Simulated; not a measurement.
We look at the energy of the reaction as written. Reaction: S (Fddd) + Se (P3₁21) + 2 In (I4/mmm) → cell A. The sign is products less reactants.

Cell A: a slab of composition In2SeS, 4 atoms, hexagonal cell of 4.00 Å (13.9 Å²), symmetry P3m1 within 0.02 Å, 5.2 Å thick under 16 Å of vacuum, in-plane vectors held at the given values, so it may be strained; planes from bottom to top: Se | In × 2 | S, its two faces unlike (dipole correction applied); a model cell; spin state with PBE: run without spin, k-point mesh 9×9×1.
```xyz
4
Lattice="4.0000 0.0000 0.0000 -2.0000 3.4641 0.0000 0.0000 0.0000 21.2500" Properties=species:S:1:pos:R:3 pbc="T T T"
Se     2.0000     1.1547     7.9950
In     0.0000     2.3094     9.3048
In     0.0000     2.3094    12.1047
S      2.0000     1.1547    13.2254
```

Reference: S (Fddd), 32 atoms in the cell, k-point mesh 4×4×4 on the run's own vectors. Conventional cell: a = 10.321 Å, b = 12.692 Å, c = 24.375 Å, α = 90.00°, β = 90.00°, γ = 90.00°.

Reference: Se (P3₁21), 3 atoms in the cell, k-point mesh 12×12×8 on the run's own vectors. Conventional cell: a = 4.066 Å, b = 4.066 Å, c = 5.131 Å, α = 90.00°, β = 90.00°, γ = 120.00°.

Reference: In (I4/mmm), 1 atom in the cell, k-point mesh 24×24×24 on the run's own vectors. Conventional cell: a = b = 3.3743 Å, c = 4.5822 Å, α = β = γ = 90.00°.

All numbers come from an electronic-structure code, plane waves with PAW, the program's default PAW set, cutoff 420 eV, 500 eV for r2SCAN. The structures are at rest with PBE+D3(BJ), within the held lattices; other levels are single points on them. HSE06 runs on coarser k-point meshes, mended by the PBE difference between the two meshes. Some cells are metallic or hold partly filled levels, where a hybrid on a coarse mesh is less sure. Neutral cells; Fermi-Dirac smearing of at most 0.10 eV in the solids, energies taken to zero width. The lattices are those relaxed with PBE+D3(BJ) or held as stated, so at other levels the solids can be strained, which adds to the spread. Larger cells are relaxed from a start prepared with the learned potential CHGNet, on a coarser mesh till forces fall under 0.03 eV/Å, which some starts already meet. A dispersion term (D3(BJ), or D4 for r2SCAN) was computed beside these levels and is taken off wherever the name lacks it. The PAW files were made for PBE and serve at the other functionals too. Space groups of crystals are read within 0.01 Å. No zero-point or thermal terms. The structures are the rest points that the relaxations reached, not proven lowest. Spin-orbit coupling is left out. Values are for these cell sizes. Cell A has symmetry P3m1 within 0.02 Å and got no random move, so less symmetric positions, which may lie lower, weren't tried.

Q: What value does r2SCAN give?

A: -2.74 eV, for S (Fddd) + Se (P3₁21) + 2 In (I4/mmm) → cell A.

Q: How does the value move with the functional?

A: 
```json
[
 {"Level": "PBE", "value (eV)": "-2.17", "less r2SCAN": "0.57"},
 {"Level": "PBE+D3(BJ)", "value (eV)": "-1.75", "less r2SCAN": "0.99"},
 {"Level": "r2SCAN+D4", "value (eV)": "-2.56", "less r2SCAN": "0.18"},
 {"Level": "HSE06", "value (eV)": "-2.62", "less r2SCAN": "0.12"}
]
```

The levels shown span 0.99 eV, from r2SCAN (-2.74) to PBE+D3(BJ) (-1.75).
